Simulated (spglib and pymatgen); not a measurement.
# K2Ge(IO3)6: a form to analyse

```cif
data_Ge3I18K6O54
_chemical_formula_sum 'K6 Ge3 I18 O54'
_space_group_name_H-M_alt 'R-3 :H'
_space_group_IT_number 148
_space_group_name_Hall '-R 3'
_cell_length_a 11.40160
_cell_length_b 11.40160
_cell_length_c 11.62014
_cell_angle_alpha 90.000
_cell_angle_beta 90.000
_cell_angle_gamma 120.000
loop_
_atom_site_label
_atom_site_type_symbol
_atom_site_symmetry_multiplicity
_atom_site_Wyckoff_symbol
_atom_site_fract_x
_atom_site_fract_y
_atom_site_fract_z
_atom_site_occupancy
K1 K 6 c 0.00000 0.00000 0.32161 1
Ge1 Ge 3 a 0.00000 0.00000 0.00000 1
I1 I 18 f 0.06032 0.31171 0.10706 1
O1 O 18 f 0.07962 0.15398 0.10175 1
O2 O 18 f 0.38452 0.23446 0.02767 1
O3 O 18 f 0.06134 0.53062 0.12177 1
```

Problem. List the strongest reflections for Cu Kα radiation (λ = 1.54184 Å).

Solution. Simulated powder pattern, Cu Kα, λ = 1.54184 Å (kinematic, ideal powder, no thermal factors, no anomalous dispersion; the 30 strongest lines at most, above 1 %, up to 2θ = 90°):

```json
[
 {"2θ (°)": "11.76", "d (Å)": "7.524", "I/Imax (%)": "14", "hkl": "(1 0 -1 1)"},
 {"2θ (°)": "15.54", "d (Å)": "5.701", "I/Imax (%)": "20", "hkl": "(1 1 -2 0)"},
 {"2θ (°)": "17.71", "d (Å)": "5.008", "I/Imax (%)": "23", "hkl": "(0 1 -1 2)"},
 {"2θ (°)": "23.65", "d (Å)": "3.762", "I/Imax (%)": "43", "hkl": "(2 0 -2 2)"},
 {"2θ (°)": "25.06", "d (Å)": "3.553", "I/Imax (%)": "74", "hkl": "(2 1 -3 1)+(3 -1 -2 1)"},
 {"2θ (°)": "27.09", "d (Å)": "3.291", "I/Imax (%)": "33", "hkl": "(3 0 -3 0)"},
 {"2θ (°)": "27.85", "d (Å)": "3.204", "I/Imax (%)": "100", "hkl": "(2 -1 -1 3)+(1 1 -2 3)"},
 {"2θ (°)": "28.42", "d (Å)": "3.140", "I/Imax (%)": "17", "hkl": "(3 -2 -1 2)+(1 2 -3 2)"},
 {"2θ (°)": "31.38", "d (Å)": "2.850", "I/Imax (%)": "6.6", "hkl": "(2 2 -4 0)"},
 {"2θ (°)": "33.62", "d (Å)": "2.666", "I/Imax (%)": "67", "hkl": "(1 3 -4 1)+(4 -3 -1 1)"},
 {"2θ (°)": "35.80", "d (Å)": "2.508", "I/Imax (%)": "7.6", "hkl": "(0 3 -3 3)+(3 0 -3 3)"},
 {"2θ (°)": "35.87", "d (Å)": "2.504", "I/Imax (%)": "6.4", "hkl": "(0 2 -2 4)"},
 {"2θ (°)": "36.26", "d (Å)": "2.477", "I/Imax (%)": "11", "hkl": "(3 1 -4 2)+(4 -1 -3 2)"},
 {"2θ (°)": "39.24", "d (Å)": "2.296", "I/Imax (%)": "13", "hkl": "(2 2 -4 3)+(4 -2 -2 3)"},
 {"2θ (°)": "42.85", "d (Å)": "2.111", "I/Imax (%)": "16", "hkl": "(5 -3 -2 2)+(2 3 -5 2)"},
 {"2θ (°)": "45.52", "d (Å)": "1.993", "I/Imax (%)": "14", "hkl": "(1 3 -4 4)+(4 -3 -1 4)"},
 {"2θ (°)": "48.34", "d (Å)": "1.883", "I/Imax (%)": "10.0", "hkl": "(4 1 -5 3)+(5 -4 -1 3)"},
 {"2θ (°)": "48.70", "d (Å)": "1.870", "I/Imax (%)": "20", "hkl": "(5 0 -5 2)"},
 {"2θ (°)": "49.47", "d (Å)": "1.842", "I/Imax (%)": "15", "hkl": "(2 4 -6 1)+(6 -4 -2 1)"},
 {"2θ (°)": "49.72", "d (Å)": "1.834", "I/Imax (%)": "20", "hkl": "(1 1 -2 6)+(2 -1 -1 6)"},
 {"2θ (°)": "51.13", "d (Å)": "1.786", "I/Imax (%)": "14", "hkl": "(3 2 -5 4)+(5 -2 -3 4)"},
 {"2θ (°)": "51.43", "d (Å)": "1.777", "I/Imax (%)": "12", "hkl": "(6 -2 -4 2)+(4 2 -6 2)"},
 {"2θ (°)": "51.58", "d (Å)": "1.772", "I/Imax (%)": "13", "hkl": "(4 -1 -3 5)+(3 1 -4 5)"},
 {"2θ (°)": "56.33", "d (Å)": "1.633", "I/Imax (%)": "14", "hkl": "(0 5 -5 4)"},
 {"2θ (°)": "58.36", "d (Å)": "1.581", "I/Imax (%)": "14", "hkl": "(5 2 -7 0)+(2 5 -7 0)"},
 {"2θ (°)": "61.19", "d (Å)": "1.515", "I/Imax (%)": "7.0", "hkl": "(0 6 -6 3)+(6 0 -6 3)"},
 {"2θ (°)": "61.63", "d (Å)": "1.505", "I/Imax (%)": "7.0", "hkl": "(5 0 -5 5)"},
 {"2θ (°)": "70.39", "d (Å)": "1.338", "I/Imax (%)": "6.4", "hkl": "(4 4 -8 3)+(8 -4 -4 3)"},
 {"2θ (°)": "76.95", "d (Å)": "1.239", "I/Imax (%)": "8.0", "hkl": "(7 1 -8 3)+(8 -7 -1 3)"},
 {"2θ (°)": "81.22", "d (Å)": "1.184", "I/Imax (%)": "9.2", "hkl": "(9 -6 -3 3)+(9 -3 -6 3)"}
]
```

Coordinates from mp-560685 of the Materials Project (computed, not measured). By spglib and pymatgen, symprec 0.01 Å.
